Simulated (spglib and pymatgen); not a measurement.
Space group P6₃/mmc (No. 194); a = 3.792 Å, b = 3.792 Å, c = 14.949 Å, α = 90.00°, β = 90.00°, γ = 120.00°

```
atom  site  symmetry       x       y       z
----  ----  --------  ------  ------  ------
Sc      2a      -3m.  0.0000  0.0000  0.0000
Tl      2c      -6m2  0.3333  0.6667  0.2500
S       4f       3m.  0.6667  0.3333  0.0947
```

Q: Compute the powder pattern for Co Kα radiation (λ = 1.79026 Å).

A: Simulated powder pattern, Co Kα, λ = 1.79026 Å (kinematic, ideal powder, no thermal factors, no anomalous dispersion; the 30 strongest lines at most, above 1 %, up to 2θ = 90°):

```csv
2θ (°),I/Imax (%),hkl
13.76,51,(0002)
27.72,27,(0004)
31.63,12,(1 0 -1 0)
32.41,57,(1 0 -1 1)
34.64,43,(1 0 -1 2)
38.10,100,(1 0 -1 3)
42.11,11,(0006)
42.55,1.5,(1 0 -1 4)
47.76,28,(1 0 -1 5)
53.61,22,(1 0 -1 6)
56.34,30,(1 1 -2 0)
57.24,6.2,(0008)
58.29,11,(1 1 -2 2)
59.99,9.0,(1 0 -1 7)
63.92,18,(1 1 -2 4)
66.06,1.6,(2 0 -2 0)
66.51,8.5,(2 0 -2 1)
66.89,1.5,(1 0 -1 8)
67.85,6.4,(2 0 -2 2)
70.05,17,(2 0 -2 3)
72.77,15,(1 1 -2 6)
74.30,14,(1 0 -1 9)
76.91,7.5,(2 0 -2 5)
81.51,6.6,(2 0 -2 6)
82.28,2.9,(1 0 -1 10)
84.52,13,(1 1 -2 8)
86.88,3.6,(2 0 -2 7)
```

Coordinates from mp-13312 of the Materials Project (computed, not measured). By spglib and pymatgen, symprec 0.01 Å.
